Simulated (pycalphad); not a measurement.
All values are pycalphad results on the COST 507 light-alloy database (1999) (1 atm), not direct measurements. No gas phase is included, though pure Mg would boil below 1650 K. These are 1990s assessments: newer ones move some temperatures and phases. Kinetics are ignored, which matters at the lower temperatures.

Molar enthalpy of Al-0.09818Mg-1.816Mn (wt.%) in equilibrium (SER reference):

| T (K) | H (kJ/mol) | phases |
|---|---|---|
| 1650 | 51.06 | liquid |
| 1550 | 47.87 | liquid |
| 1450 | 44.68 | liquid |
| 1350 | 41.49 | liquid |
| 1250 | 38.31 | liquid |
| 1150 | 35.12 | liquid |
| 1050 | 31.94 | liquid |
| 1000 | 30.35 | liquid |
| 950 | 28.76 | liquid |
| 900 | 16.27 | fcc + AL6MN |
| 850 | 14.49 | fcc + AL6MN |
| 750 | 11.24 | fcc + AL12MN |
| 650 | 8.27 | fcc + AL12MN |
| 550 | 5.44 | fcc + AL12MN |
| 450 | 2.74 | fcc + AL12MN |
| 350 | 0.16 | fcc + AL12MN |

Cooling from 950 K to 900 K, across the freezing range, releases 12.5 kJ/mol, or 459 J/g. The slope is 32 J/(mol K) in the liquid and 36 J/(mol K) just below the solidus, where it includes any heat of precipitation. Liquidus 931 K, solidus 930 K. Changes were sought between steps of 50 K, so a narrower field can be missed.

Database names, with the compositions (at.%) that they take in these runs: AL6MN: Al 86 Mn 14; AL12MN: Al 92 Mn 8.
